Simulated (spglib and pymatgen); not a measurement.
## Tm(Ni2As)2: a form to analyse

An unreduced description of a crystal follows.

```
Tm(Ni2As)2
1.0
   -9.62068     2.91639     1.25484
   -3.96485     2.11717     5.57820
   -4.66943     4.32777    -4.96149
As Ni Tm
4 8 2
Direct
  0.60458   0.37091   0.59884
  0.04090   0.43459   0.09884
  0.60458   0.43459   0.09884
  0.04090   0.49827   0.59884
  0.47741   0.19243   0.59884
  0.16807   0.67675   0.59884
  0.73525   0.86741   0.09884
  0.91023   0.00177   0.09884
  0.16807   0.00177   0.09884
  0.91023   0.19243   0.59884
  0.47741   0.86741   0.09884
  0.73525   0.67675   0.59884
  0.32274   0.93459   0.59884
  0.32274   0.43459   0.09884
```

Q: Find the space group, the conventional cell and the occupied Wyckoff positions.

A: Tetragonal, point group 4/mmm, Pearson symbol tP14; the primitive cell holds 14 atoms. Sites, in one of the equivalent choices of origin:

Space group P4₂/mnm (No. 136); a = b = 7.164 Å, c = 3.719 Å, α = β = γ = 90.00°

```
atom  site  symmetry       x       y       z
----  ----  --------  ------  ------  ------
Tm      2b      m.mm  0.0000  0.0000  0.5000
Ni      8i       m..  0.0875  0.3453  0.0000
As      4g      m.2m  0.2818  0.2818  0.5000
```

The structure is the DFT-relaxed one (GGA, GGA+U or r2SCAN) of Materials Project entry mp-1104519. By spglib and pymatgen, symprec 0.01 Å.
